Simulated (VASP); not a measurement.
# LiLuSe2: structure and properties in VASP

What structure does LiLuSe2 take at this level, and what are its properties? The steps: rough relaxation of the start cell, full relaxation (revTPSS), density, ELF and potential (revTPSS), bands along the symmetry lines (revTPSS), total and projected DOS (revTPSS) and independent-particle dielectric function (revTPSS). The cell is invented: it takes the structure of a Materials Project entry for LuCuSe2 (space group 156 there), with some of its atoms replaced by other elements, volume scaled by an estimate. It may not be a known or stable phase. Left out of this account: 1 further run (bands with HSE06: it diverged and was aborted).

Method: revTPSS, 4f electrons in the core; plane waves and PAW (Lu_3, Se, Li_sv), in the first sound run; inputs show where later runs differ, in VASP 6.6.1.

Report form: the programs' logs are mostly left out.

### 1. The starting structure

Before any relaxation, the start is as follows. The structure is trigonal, space group P3m1 (No. 156). Conventional cell: a = 4.007 Å, b = 4.007 Å, c = 6.343 Å, α = 90.00°, β = 90.00°, γ = 120.00°. Nearest to Lu lie 6 Se at 2.74 to 2.86 Å. Se has 3 Li at 2.44 Å and 3 Lu at 2.86 Å nearest. Nearest to Se lie 1 Li at 2.40 Å and 3 Lu at 2.74 Å. Nearest to Li lie 4 Se at 2.40 to 2.44 Å. It derives from LuCuSe2. it takes the structure of a Materials Project entry for LuCuSe2 (space group 156 there), with some of its atoms replaced by other elements, volume scaled by an estimate. Farther neighbours and most contacts between anions are not listed.

Structure file:

```cif
data_structure
_symmetry_space_group_name_H-M 'P 1'
_symmetry_Int_Tables_number 1
_cell_length_a 4.0065
_cell_length_b 4.0065
_cell_length_c 6.3434
_cell_angle_alpha 90.000
_cell_angle_beta 90.000
_cell_angle_gamma 120.000
_cell_volume 88.18
loop_
_atom_site_label
_atom_site_type_symbol
_atom_site_fract_x
_atom_site_fract_y
_atom_site_fract_z
_atom_site_occupancy
Lu1 Lu 0.00000 0.00000 0.20149 1
Se2 Se 0.33333 0.66667 0.93510 1
Se3 Se 0.66667 0.33333 0.43272 1
Li4 Li 0.66667 0.33333 0.81149 1
```

### 2. Rough relaxation of the start cell

The start is only an estimate, so a cheap relaxation brings it near a minimum before any careful run.

Input file INCAR:

```
SYSTEM = LiLuSe2
PREC = Normal
ENCUT = 650
EDIFF = 1E-05
NELM = 60
ISMEAR = -1
SIGMA = 0.05
LREAL = .FALSE.
ALGO = Normal
METAGGA = RTPSS
LASPH = .TRUE.
NBANDS = 18
LORBIT = 11
LWAVE = .FALSE.
LCHARG = .FALSE.
KPAR = 2
IBRION = 2
NSW = 40
ISIF = 3
EDIFFG = -0.04
```

Input file POSCAR:

```
LiLuSe2
1.0
    4.0065070000      0.0000000000      0.0000000000
   -2.0032540000      3.4697370000      0.0000000000
    0.0000000000      0.0000000000      6.3434180000
Lu Se Li
1 2 1
Direct
    0.0000000000      0.0000000000      0.2014892800
    0.3333333300      0.6666666700      0.9351015100
    0.6666666700      0.3333333300      0.4327236400
    0.6666666700      0.3333333300      0.8114855700
```

Input file KPOINTS:

```
Automatic mesh
0
Gamma
5 5 3
0 0 0
```

Potentials, in the order of the species: Lu_3, Se and Li_sv (PBE family, release 64).

Started as:

```bash
$ mpirun -np 2 vasp_std
```

The job ended after 3.9 min (2 MPI ranks of AMD EPYC 9R45, shared host; peak memory 0.39 GiB).

The data set Lu_3 holds the 4f electrons frozen in the core, so no f bands or f moments appear. The gap is read on the k-mesh alone, so it is an upper bound where the band edges lie off the mesh. This relaxation is a rough one on cheap settings, only to bring the start near its minimum. The PAW data sets were made with PBE, which is usual practice but a small mismatch for other functionals. The run keeps the 6 symmetry operations of its start, so it cannot find a distortion of lower symmetry.

The steps of the relaxation:

| step | energy less that of the first step (eV) | largest force (eV/Å) | pressure (GPa) | volume (Å³) |
| --- | --- | --- | --- | --- |
| 1 | 0.0000 | 0.4147 | 2.16 | 88.18 |
| 2 | -0.0706 | 0.5766 | -0.02 | 92.03 |
| 3 | -0.0863 | 0.6454 | -1.37 | 94.88 |
| 4 | -0.1320 | 0.3924 | -0.31 | 94.46 |
| 5 | -0.1400 | 0.3696 | 0.31 | 94.23 |
| 6 | -0.1408 | 0.4367 | 0.57 | 94.13 |
| 7 | -0.1675 | 0.2169 | 0.13 | 95.37 |
| 8 | -0.1677 | 0.1988 | 0.14 | 95.45 |
| 9 | -0.1675 | 0.1654 | 0.07 | 95.61 |
| 10 | -0.1677 | 0.1943 | 0.08 | 95.49 |
| 11 | -0.1699 | 0.0607 | -0.20 | 95.56 |
| 12 | -0.1700 | 0.0565 | -0.27 | 95.58 |
| 13 | -0.1707 | 0.0188 | 0.05 | 94.82 |

| conventional cell, symmetrised | before | after | change |
| --- | --- | --- | --- |
| a (Å) | 4.007 | 4.003 | -0.1 % |
| b (Å) | 4.007 | 4.003 | -0.1 % |
| c (Å) | 6.343 | 6.833 | +7.7 % |
| volume (Å³/atom) | 22.05 | 23.70 | +7.5 % |

The atoms that moved most (Å, as changes of fractional coordinates times the final cell):

| atom | dx | dy | dz | length |
| --- | --- | --- | --- | --- |
| Se2 | 0.000 | 0.000 | 0.166 | 0.166 |
| Li4 | 0.000 | 0.000 | -0.135 | 0.135 |
| Se3 | 0.000 | 0.000 | -0.070 | 0.070 |
| Lu1 | 0.000 | 0.000 | 0.039 | 0.039 |

Final coordinates:

```xyz
4
Lattice="4.0028 0.0000 0.0000 -2.0014 3.4666 0.0000 0.0000 0.0000 6.8331" Properties=species:S:1:pos:R:3 pbc="T T T"
Lu    0.0000    0.0000    1.4153
Se    0.0000    2.3110    6.5559
Se    2.0014    1.1555    2.8870
Li    2.0014    1.1555    5.4100
```

A gap read on the k-mesh alone can miss the band edges.

Numbers from this step:

* electrons: 24
* bands: 18
* irreducible k-points: 12
* symmetry operations: 6
* free energy (TOTEN): 30.18 eV
* Fermi energy: 2.783 eV
* pressure: 0.04693 GPa
* metallic: no
* valence top at k: 0, 0, 0
* conduction bottom at k: 0, 0.4, 0.3333
* least direct gap at k: 0.4, 0, 0.3333
* SCF cycles over all ionic steps: 85
* gap on the k-mesh: 2.232 eV
* least direct gap on the k-mesh: 3.047 eV

It ends with a largest force of 0.019 eV/Å and a pressure of 0.05 GPa.

### 3. Full relaxation (revTPSS)

Properties are meant for the cell that this level of theory prefers, so cell and atoms are relaxed first (ISIF = 3) until forces and stress are small; EDIFFG sets the threshold.

Input file INCAR:

```
SYSTEM = LiLuSe2
PREC = Accurate
ENCUT = 650
EDIFF = 1E-06
NELM = 100
ISMEAR = -1
SIGMA = 0.05
LREAL = .FALSE.
ALGO = Normal
METAGGA = RTPSS
LASPH = .TRUE.
NBANDS = 18
LORBIT = 11
LWAVE = .FALSE.
LCHARG = .FALSE.
KPAR = 2
IBRION = 2
NSW = 60
ISIF = 3
EDIFFG = -0.01
```

Input file POSCAR:

```
LiLuSe2
1.0
    4.0028456235      0.0000000013      0.0000000000
   -2.0014233102      3.4665661535      0.0000000000
    0.0000000000      0.0000000000      6.8330694431
Lu Se Li
1 2 1
Direct
    0.0000000000      0.0000000000      0.2071276956
    0.3333333300      0.6666666700      0.9594329582
    0.6666666700      0.3333333300      0.4225027685
    0.6666666700      0.3333333300      0.7917365777
```

Input file KPOINTS:

```
Automatic mesh
0
Gamma
8 8 4
0 0 0
```

Started as:

```bash
$ mpirun -np 2 vasp_std
```

It took 18 min on 2 MPI ranks; peak memory 0.65 GiB.

The steps of the relaxation:

| step | energy less that of the first step (eV) | largest force (eV/Å) | pressure (GPa) | volume (Å³) |
| --- | --- | --- | --- | --- |
| 1 | 0.0000 | 0.1160 | -0.08 | 94.82 |
| 2 | -0.0009 | 0.0918 | 0.00 | 94.66 |
| 3 | -0.0020 | 0.1010 | 0.14 | 94.41 |
| 4 | -0.0023 | 0.0755 | 0.43 | 93.90 |
| 5 | -0.0028 | 0.0688 | 0.27 | 94.18 |
| 6 | -0.0028 | 0.0428 | 0.33 | 94.06 |
| 7 | -0.0028 | 0.0463 | 0.32 | 94.11 |
| 8 | -0.0032 | 0.0357 | 0.19 | 94.29 |
| 9 | -0.0032 | 0.0366 | 0.17 | 94.33 |
| 10 | -0.0034 | 0.0245 | 0.09 | 94.47 |
| 11 | -0.0035 | 0.0309 | -0.03 | 94.66 |
| 12 | -0.0035 | 0.0305 | -0.02 | 94.64 |
| 13 | -0.0035 | 0.0230 | 0.00 | 94.65 |
| 14 | -0.0036 | 0.0169 | 0.04 | 94.67 |
| 15 | -0.0036 | 0.0092 | 0.00 | 94.75 |

| conventional cell, symmetrised | before | after | change |
| --- | --- | --- | --- |
| a (Å) | 4.003 | 3.994 | -0.2 % |
| b (Å) | 4.003 | 3.994 | -0.2 % |
| c (Å) | 6.833 | 6.858 | +0.4 % |
| volume (Å³/atom) | 23.70 | 23.69 | -0.1 % |

The atoms that moved most (Å, as changes of fractional coordinates times the final cell):

| atom | dx | dy | dz | length |
| --- | --- | --- | --- | --- |
| Li4 | 0.000 | 0.000 | -0.029 | 0.029 |
| Se2 | 0.000 | 0.000 | 0.013 | 0.013 |
| Se3 | 0.000 | 0.000 | 0.009 | 0.009 |
| Lu1 | 0.000 | 0.000 | 0.007 | 0.007 |

Final coordinates:

```xyz
4
Lattice="3.9943 0.0000 0.0000 -1.9972 3.4592 0.0000 0.0000 0.0000 6.8578" Properties=species:S:1:pos:R:3 pbc="T T T"
Lu    0.0000    0.0000    1.4273
Se    0.0000    2.3061    6.5924
Se    1.9971    1.1531    2.9063
Li    1.9971    1.1531    5.4010
```

This step gave:

| Property | Result |
| --- | --- |
| irreducible k-points | 35 |
| free energy (TOTEN) | 30.15 eV |
| Fermi energy | 2.754 eV |
| pressure | 9.24e-4 GPa |
| conduction bottom at k | 0.5, 0, 0.5 |
| least direct gap at k | 0.5, 0, 0.5 |
| SCF cycles over all ionic steps | 90 |
| gap on the k-mesh | 2.143 eV |
| least direct gap on the k-mesh | 2.965 eV |

It ends with a largest force of 0.009 eV/Å and a pressure of 0.00 GPa.

### 4. Density, ELF and potential (revTPSS)

A single point on the relaxed cell gives a clean self-consistent state, with density, ELF and potential written out.

Changes to INCAR since step 3:

```diff
@@ -14,7 +14,5 @@
 LWAVE = .FALSE.
-LCHARG = .FALSE.
-KPAR = 2
-IBRION = 2
-NSW = 60
-ISIF = 3
-EDIFFG = -0.01
+LCHARG = .TRUE.
+ISIF = 2
+LELF = .TRUE.
+LVHAR = .TRUE.
```

Input file POSCAR:

```
LiLuSe2
1.0
    3.9942993613      0.0000000025      0.0000000000
   -1.9971501770      3.4591648717      0.0000000000
    0.0000000000      0.0000000000      6.8578021548
Lu Se Li
1 2 1
Direct
    0.0000000000      0.0000000000      0.2081254442
    0.3333333300      0.6666666700      0.9613056494
    0.6666666700      0.3333333300      0.4237971045
    0.6666666700      0.3333333300      0.7875718019
```

KPOINTS is that of step 3.

Started as:

```bash
$ mpirun -np 2 vasp_std
```

Elapsed: 2.7 min, on 2 MPI ranks; peak memory 0.47 GiB.

This step gave:

| Item | Value |
| --- | --- |
| SCF cycles | 16 |
| Fermi energy | 2.686 eV |
| pressure | 0.002859 GPa |

Valence electrons inside each PAW sphere by angular momentum. Sphere charges, by row:

| atom | s (e) | p (e) | d (e) | tot (e) |
| --- | --- | --- | --- | --- |
| Lu1 | 0.351 | 6.588 | 0.926 | 7.865 |
| Se2 | 1.42 | 2.518 | 0.01 | 3.948 |
| Se3 | 1.426 | 2.522 | 0.013 | 3.961 |
| Li4 | 2.019 | 0.035 | 0 | 2.053 |

Valence density in the ac plane at fractional y = 0.333, with atoms of Se and Li within 0.2 Å of it. It is the smooth field of the valence electrons, not physical close to the nuclei.

Ten steps, logarithmic in the rise over the least value, from '_' (-0.1 e/Å³) to '@' (7.7 e/Å³), each cell a mean:
```
--======------::::::::::::--
----====------::::::::::::--
------------::::--==--::::--
----------::::--**####==::::
::::::::::::::==%%@@@@**::::
::::::::::::::==##@@%%++::::
::::::::::::::::==**++--::::
::::::::::::::::::----::::::
::::::::::::::----------::::
::::::::::::----======----::
::::::::::----==++++++====--
--::::::::--==++++++++++==--
--::::::----==++++====++++==
--::::::--==++++==__--++++==
----::::--==++++++--==++++==
----::::----==++++++++++++==
----::------====++++++====--
----------------========----
----------------------------
----------::::::::::::::::::
----------::::::::::::::::::
------------::::::::::::::::
----==------::::::::::::::--
--======------::::::::::::--
```
Columns run along a (4.0 Å), rows up along c (6.9 Å). Atoms in or near the plane, at fractional coordinates: Se at (0.67, 0.42), Li at (0.67, 0.79).

ELF in the ac plane at fractional y = 0.333, with atoms of Se and Li within 0.2 Å of it. It is the smooth field of the valence electrons, not physical close to the nuclei.

Values in units of 1e-1, 24 rows by 14 columns, each cell a mean:
```
7.5 8.0 8.2 8.1 7.6 6.5 4.7 2.1 0.9 0.5 0.6 1.4 3.6 5.9
7.4 7.9 8.1 8.0 7.6 6.4 4.5 1.5 0.4 0.3 0.3 0.9 3.2 5.8
7.0 7.6 7.8 7.7 7.2 5.8 3.1 0.5 0.4 1.2 0.8 0.3 1.7 4.9
6.2 6.9 7.2 7.0 6.5 4.5 1.5 0.5 4.0 7.6 6.0 1.2 0.6 3.1
4.3 5.4 5.8 5.6 4.8 2.6 0.6 1.7 7.9 9.8 9.3 3.8 0.2 1.3
1.9 2.8 3.4 3.1 2.3 1.0 0.3 1.2 6.9 9.7 8.7 2.9 0.1 0.5
0.6 0.8 1.1 1.0 0.7 0.4 0.2 0.3 1.5 3.7 2.6 0.5 0.2 0.3
0.4 0.3 0.3 0.3 0.3 0.7 1.3 1.4 1.1 0.9 1.0 1.3 1.4 0.9
1.0 0.3 0.2 0.3 0.7 2.4 4.5 6.1 6.2 6.0 6.1 6.2 5.3 3.3
2.8 0.8 0.3 0.5 2.0 4.9 7.1 8.4 8.8 9.0 8.9 8.6 7.7 6.0
4.3 1.5 0.4 0.9 3.2 6.4 7.9 8.7 8.9 9.1 9.0 8.8 8.3 7.3
5.6 2.4 0.7 1.4 4.5 7.4 8.4 8.7 8.5 8.2 8.4 8.6 8.5 7.9
6.3 3.0 0.9 1.8 5.2 7.8 8.5 8.3 7.4 6.3 6.8 8.1 8.6 8.2
6.7 3.3 1.1 2.1 5.6 8.1 8.6 8.0 6.2 4.2 5.2 7.5 8.5 8.4
6.3 2.9 1.0 1.8 5.2 8.0 8.6 8.2 6.8 5.3 6.1 7.8 8.6 8.4
4.7 1.8 0.7 1.1 3.5 7.0 8.3 8.4 7.9 7.3 7.6 8.3 8.5 7.7
2.7 1.0 0.5 0.7 1.8 4.9 7.4 8.2 8.1 8.0 8.1 8.2 7.8 6.1
1.3 0.8 0.7 0.7 0.9 2.4 5.0 7.0 7.4 7.5 7.5 7.2 5.9 3.5
0.8 0.9 1.0 0.9 0.7 1.0 2.3 4.5 5.5 5.8 5.7 4.9 3.1 1.5
0.8 1.1 1.3 1.2 0.9 0.7 1.1 2.0 2.7 3.0 2.9 2.3 1.4 0.9
1.4 1.8 2.0 1.9 1.5 1.2 1.1 1.0 1.1 1.1 1.1 1.0 1.0 1.1
3.2 3.6 3.8 3.7 3.4 2.7 1.9 1.0 0.8 0.7 0.7 0.9 1.4 2.3
5.8 6.4 6.6 6.5 6.1 5.0 3.4 1.5 0.8 0.6 0.7 1.1 2.5 4.3
7.1 7.6 7.9 7.8 7.3 6.0 4.2 2.0 0.9 0.5 0.7 1.4 3.2 5.3
```
Columns run along a (4.0 Å), rows up along c (6.9 Å). Atoms in or near the plane, at fractional coordinates: Se at (0.67, 0.42), Li at (0.67, 0.79).

Electrostatic potential energy in the ac plane at fractional y = 0.333, with atoms of Se and Li within 0.2 Å of it. With pseudopotentials it is smooth inside the atoms' cores, unlike the true potential.

Ten even steps from '0' (-46 eV) to '9' (4 eV), each cell a mean:
```
98889999999999
99899999888999
99999998877899
99999987524789
99999987201589
99999987302689
99999998756889
99999998888899
99999999989999
99999999888999
99999998655799
99999984100279
99999971021058
99999860153048
99999871021058
99899984100378
88888988655788
88778899888998
87778899999998
88778899999998
88888999999999
88888999999999
98889999999999
98889999999999
```
Columns run along a (4.0 Å; values clipped at the 3rd and 97th percentile), rows up along c (6.9 Å). Atoms in or near the plane, at fractional coordinates: Se at (0.67, 0.42), Li at (0.67, 0.79).

In this run the pressure is 0.00 GPa, small enough to go on.

### 5. Bands along the symmetry lines (revTPSS)

Levels along the symmetry lines show where the bands peak and cross; KPOINTS_OPT computes them in the converged potential.

Changes to INCAR since step 4:

```diff
@@ -11,8 +11,6 @@
 LASPH = .TRUE.
-NBANDS = 18
+NBANDS = 26
 LORBIT = 11
 LWAVE = .FALSE.
-LCHARG = .TRUE.
-ISIF = 2
-LELF = .TRUE.
-LVHAR = .TRUE.
+LCHARG = .FALSE.
+KPAR = 2
```

POSCAR is that of step 4.

KPOINTS is that of step 4.

Input file KPOINTS_OPT:

```
Line mode
16
Line-mode
Reciprocal
  0.00000000   0.00000000   0.00000000 GAMMA
  0.50000000   0.00000000   0.00000000 M

  0.50000000   0.00000000   0.00000000 M
  0.33333333   0.33333333   0.00000000 K

  0.33333333   0.33333333   0.00000000 K
  0.00000000   0.00000000   0.00000000 GAMMA

  0.00000000   0.00000000   0.00000000 GAMMA
  0.00000000   0.00000000   0.50000000 A

  0.00000000   0.00000000   0.50000000 A
  0.50000000   0.00000000   0.50000000 L

  0.50000000   0.00000000   0.50000000 L
  0.33333333   0.33333333   0.50000000 H

  0.33333333   0.33333333   0.50000000 H
  0.00000000   0.00000000   0.50000000 A

  0.50000000   0.00000000   0.50000000 L
  0.50000000   0.00000000   0.00000000 M

  0.33333333   0.33333333   0.00000000 K
  0.33333333   0.33333333   0.50000000 H
```

Started as:

```bash
$ mpirun -np 2 vasp_std
```

The job ended after 15 min (2 MPI ranks).

The run ended with an error.

VASP's message: “EDDAV: Call to ZHEGV failed. Returncode = 4 2 4”. No number of this run is used.

### 6. Total and projected DOS (revTPSS)

A density of states needs more k-points than a total energy; ISMEAR = -5 takes tetrahedra, and LORBIT projects the states on the PAW spheres. The mesh is finer than in the run before.

Changes to INCAR since step 5:

```diff
@@ -5,3 +5,3 @@
 NELM = 100
-ISMEAR = -1
+ISMEAR = -5
 SIGMA = 0.05
@@ -16 +16,2 @@
 KPAR = 2
+NEDOS = 2001
```

POSCAR is that of step 5.

Input file KPOINTS:

```
Automatic mesh
0
Gamma
11 11 6
0 0 0
```

Started as:

```bash
$ mpirun -np 2 vasp_std
```

It took 7.7 min on 2 MPI ranks; peak memory 0.92 GiB.

This step gave:

| Quantity | Value |
| --- | --- |
| bands | 26 |
| irreducible k-points | 84 |
| Fermi energy | 1.715 eV |
| pressure | -0.002780 GPa |
| conduction bottom at k | 0.4545, 0, 0.5 |
| least direct gap at k | 0.4545, 0, 0.5 |
| gap on the k-mesh | 2.155 eV |
| least direct gap on the k-mesh | 2.974 eV |

The density of states has structure finer than the step of the table below, so its rows give means over 1 eV, whole bins alone (the curve runs from -12.0 to 6.75 eV). Peaks (eV: height): total -11.4: 11.8, -1.8: 8.70, -1.6: 8.55, 5.5: 6.66; Se p -3.5: 2.12, -2.9: 2.36, -1.8: 3.81, -1.6: 3.80; Lu d 3.3: 1.86, 5.1: 2.81, 5.5: 3.25, 6.0: 2.06; Lu p -11.4: 0.375, -2.9: 0.518, -1.8: 0.266, -1.0: 0.314; Lu s -4.0: 0.356, -3.5: 0.652, -3.4: 0.320, 5.1: 0.392.

States under -12.0 eV and over 6.7 eV are left out. The density of states by energy, zero at the valence-band top; means over each step; values in states/eV/cell:

| energy (eV) | total | Se p | Lu d | Lu p | Lu s | Se s |
| --- | --- | --- | --- | --- | --- | --- |
| -11 | 0.953 | 9.1e-4 | 0.0186 | 0.0289 | 0.00506 | 0.675 |
| -10 | 0 | 0 | 0 | 0 | 0 | 0 |
| -9 | 0 | 0 | 0 | 0 | 0 | 0 |
| -8 | 0 | 0 | 0 | 0 | 0 | 0 |
| -7 | 0 | 0 | 0 | 0 | 0 | 0 |
| -6 | 0 | 0 | 0 | 0 | 0 | 0 |
| -5 | 0 | 0 | 0 | 0 | 0 | 0 |
| -4 | 1.27 | 0.418 | 0.0496 | 0.0184 | 0.135 | 0.0120 |
| -3 | 2.60 | 0.924 | 0.135 | 0.147 | 0.131 | 0.0281 |
| -2 | 4.47 | 1.90 | 0.492 | 0.170 | 0.0260 | 0.00974 |
| -1 | 3.44 | 1.65 | 0.205 | 0.217 | 0.0224 | 0.00807 |
| 0 | 0.426 | 0.229 | 0.0166 | 0.0190 | 8.0e-4 | 5.4e-4 |
| 1 | 0 | 0 | 0 | 0 | 0 | 0 |
| 2 | 0.321 | 0.0182 | 0.139 | 0.00103 | 0.00652 | 0.00168 |
| 3 | 1.60 | 0.0972 | 0.753 | 0.00625 | 0.0207 | 0.00948 |
| 4 | 2.41 | 0.132 | 1.14 | 0.0214 | 0.0402 | 0.0392 |
| 5 | 3.11 | 0.116 | 1.50 | 0.0638 | 0.115 | 0.0937 |
| 6 | 4.18 | 0.257 | 1.47 | 0.164 | 0.181 | 0.111 |

The gap on this mesh is 2.16 eV. In the top eV of the valence band the largest shares in the PAW spheres are Se p 51 % and Lu p 6 %. The rest lies in smaller channels or between the spheres.

(Continued in part 2 of 2.)

[Lines on the potential files, build, host, timing and source positions are cut from VASP's logs without a mark.]

[Logs are printed without paths, hosts, clocks, repeated set-up lines and the standing remarks that a program may print on its own settings, such as how far it seeks lower states.]

[Hosts, paths, dates, database ids (printed as entryN), source tags and the programs' standing remarks are cut or masked in the printed files.]

[A measured line is paired with the nearest computed mode of its activity, which favours agreement.]

[In band tables of VASP the shares of atoms and orbitals are scaled to a sum of 1 inside the atoms' spheres.]
